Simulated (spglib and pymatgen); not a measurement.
**Ho2MnNiO6 in P2₁/c**

Space group P2₁/c (No. 14); a = 5.2596 Å, b = 5.6025 Å, c = 9.1661 Å, α = γ = 90.00°, β = 124.27°

| atom | site | symmetry | x | y | z |
|---|---|---|---|---|---|
| Ho | 4e | 1 | 0.7256 | 0.0707 | 0.2470 |
| Mn | 2a | -1 | 0.0000 | 0.0000 | 0.0000 |
| Ni | 2d | -1 | 0.5000 | 0.0000 | 0.5000 |
| O | 4e | 1 | 0.1297 | 0.9584 | 0.2423 |
| O | 4e | 1 | 0.2469 | 0.2909 | 0.0616 |
| O | 4e | 1 | 0.3505 | 0.8115 | 0.0519 |

Problem. List all atoms of the conventional cell.

Solution. 20 atoms, in fractional coordinates:

```csv
atom,x,y,z
Ho,0.2744,0.5707,0.2530
Ho,0.2744,0.9293,0.7530
Ho,0.7256,0.0707,0.2470
Ho,0.7256,0.4293,0.7470
Mn,0.0000,0.0000,0.0000
Mn,0.0000,0.5000,0.5000
Ni,0.5000,0.0000,0.5000
Ni,0.5000,0.5000,0.0000
O,0.1297,0.5417,0.7423
O,0.1297,0.9583,0.2423
O,0.8703,0.0417,0.7577
O,0.8703,0.4583,0.2577
O,0.2469,0.2091,0.5616
O,0.2469,0.2909,0.0616
O,0.7531,0.7091,0.9384
O,0.7531,0.7909,0.4384
O,0.3505,0.6885,0.5519
O,0.3505,0.8115,0.0519
O,0.6495,0.1885,0.9481
O,0.6495,0.3115,0.4481
```

The structure is the DFT-relaxed one (GGA, GGA+U or r2SCAN) of Materials Project entry mp-1212340. Worked out with spglib and pymatgen to 0.01 Å.
